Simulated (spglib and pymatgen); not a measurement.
The cell below is in an arbitrary setting: basis, origin, orientation and order of atoms are not standard.

```
CELL_PARAMETERS angstrom
      0.00000     7.53240     3.89461
      7.53240     7.53240     3.89461
      0.00000     7.53240     0.00000
ATOMIC_POSITIONS crystal
  Mg 0.97727 0.14517 0.05714
  Mg 0.47727 0.64517 0.55714
  Ni 0.86064 0.26180 0.67377
  Ni 0.09390 0.02854 0.44051
  Ni 0.36064 0.76180 0.94051
  Ni 0.59390 0.52854 0.17377
  Pr 0.65259 0.96985 0.23246
  Pr 0.15259 0.46985 0.38182
  Pr 0.80195 0.82049 0.73246
  Pr 0.30195 0.32049 0.88182
```

Q: Reduce this cell to its standard setting and name the space group.

A: Tetragonal, point group 4/mmm, Pearson symbol tP10; the primitive cell holds 10 atoms. Sites, in one of the equivalent choices of origin:

Space group P4/mbm (No. 127); a = 7.5324 Å, b = 7.5324 Å, c = 3.8946 Å, α = 90.00°, β = 90.00°, γ = 90.00°

```
atom  site  symmetry       x       y       z
----  ----  --------  ------  ------  ------
Pr      4h      m.2m  0.3247  0.1753  0.5000
Mg      2a     4/m..  0.0000  0.0000  0.0000
Ni      4g      m.2m  0.1166  0.3834  0.0000
```

The structure is the DFT-relaxed one (GGA, GGA+U or r2SCAN) of Materials Project entry mp-2926. Analysis: spglib and pymatgen, 0.01 Å.
